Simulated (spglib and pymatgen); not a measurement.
**MgPt7 in Fm-3m**

Space group Fm-3m (No. 225); a = 7.873 Å, b = 7.873 Å, c = 7.873 Å, α = 90.00°, β = 90.00°, γ = 90.00°

| atom | site | symmetry | x | y | z |
|---|---|---|---|---|---|
| Mg | 4a | m-3m | 0.0000 | 0.0000 | 0.0000 |
| Pt | 24d | m.mm | 0.0000 | 0.2500 | 0.2500 |
| Pt | 4b | m-3m | 0.5000 | 0.5000 | 0.5000 |

Question: Expand the sites to the full conventional cell.

Answer: 32 atoms, in fractional coordinates:

```csv
atom,x,y,z
Mg,0.0000,0.0000,0.0000
Mg,0.0000,0.5000,0.5000
Mg,0.5000,0.0000,0.5000
Mg,0.5000,0.5000,0.0000
Pt,0.0000,0.2500,0.2500
Pt,0.0000,0.2500,0.7500
Pt,0.0000,0.7500,0.2500
Pt,0.0000,0.7500,0.7500
Pt,0.2500,0.0000,0.2500
Pt,0.2500,0.0000,0.7500
Pt,0.2500,0.2500,0.0000
Pt,0.2500,0.2500,0.5000
Pt,0.2500,0.5000,0.2500
Pt,0.2500,0.5000,0.7500
Pt,0.2500,0.7500,0.0000
Pt,0.2500,0.7500,0.5000
Pt,0.5000,0.2500,0.2500
Pt,0.5000,0.2500,0.7500
Pt,0.5000,0.7500,0.2500
Pt,0.5000,0.7500,0.7500
Pt,0.7500,0.0000,0.2500
Pt,0.7500,0.0000,0.7500
Pt,0.7500,0.2500,0.0000
Pt,0.7500,0.2500,0.5000
Pt,0.7500,0.5000,0.2500
Pt,0.7500,0.5000,0.7500
Pt,0.7500,0.7500,0.0000
Pt,0.7500,0.7500,0.5000
Pt,0.0000,0.0000,0.5000
Pt,0.0000,0.5000,0.0000
Pt,0.5000,0.0000,0.0000
Pt,0.5000,0.5000,0.5000
```

Coordinates from mp-1206346 of the Materials Project (computed, not measured). Analysis: spglib and pymatgen, 0.01 Å.
